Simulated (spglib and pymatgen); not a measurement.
Consider the following.

```xyz
18
Lattice="5.1006 0.0000 0.0000 -2.5503 4.4173 0.0000 0.0000 0.0000 9.8147" Properties=species:S:1:pos:R:3 pbc="T T T"
Li     0.0000     2.9449     2.4537
Li     2.5503     1.4724     7.3611
Ca     0.0000     0.0000     0.0000
Ca     0.0000     0.0000     4.9074
Co     2.5503     1.4724     2.4537
Co     0.0000     2.9449     7.3611
F      3.2715     0.1136     3.5158
F     -0.7212     4.3037     6.2989
F      3.3665     2.7764     3.5158
F     -0.8162     1.6409     6.2989
F      1.0130     1.5273     3.5158
F      1.5374     2.8900     6.2989
F      4.0877     1.5273     1.3915
F     -1.5374     2.8900     8.4232
F      1.8292     0.1136     1.3915
F      0.7212     4.3037     8.4232
F      1.7341     2.7764     1.3915
F      0.8162     1.6409     8.4232
```

What is the symmetry of this crystal? Give space group, standard cell and sites.

Trigonal, point group -3m, Pearson symbol hP18; the primitive cell holds 18 atoms. Sites, in one of the equivalent choices of origin:

Space group P-31c (No. 163); a = 5.101 Å, b = 5.101 Å, c = 9.815 Å, α = 90.00°, β = 90.00°, γ = 120.00°

| atom | site | symmetry | x | y | z |
|---|---|---|---|---|---|
| Li | 2c | 3.2 | 0.3333 | 0.6667 | 0.2500 |
| Ca | 2b | -3.. | 0.0000 | 0.0000 | 0.0000 |
| Co | 2d | 3.2 | 0.6667 | 0.3333 | 0.2500 |
| F | 12i | 1 | 0.3715 | 0.0257 | 0.1418 |

Structure: Materials Project mp-555143, relaxed with DFT. (spglib and pymatgen; tolerance 0.01 Å.)
